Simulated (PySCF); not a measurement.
Sn(OH)3(SiH3) (H6O3SiSn), SMILES [OH][Sn]([SiH3])([OH])[OH].

Coordinates come from a PBE0-D3(BJ)/def2-SVP optimisation. The structure was generated by enumeration; whether it is a known compound was not checked. The def2 effective core potentials stand for the cores of Sn; spin–orbit coupling is left out. One conformer was computed; it need not be the lowest.

Level of theory: r2SCAN/def2-TZVP (PySCF).

Gas-phase values at a fixed geometry.

Computed frontier levels, gap, dipole moment and polarisability:
The highest occupied level is -7.01 eV and the lowest empty level is -1.69 eV. The orbital gap is 5.32 eV, the dipole moment is 0.84 D and the quadrupole, principal values (traceless, Buckingham form, about the centre of nuclear charge) is -5.64, -5.64, 11.28 D·Å. The mean static polarisability comes out as 79.4 bohr³ (11.77 Å³) and the polarisability, principal values is 71.4, 71.4, 95.4 bohr³.
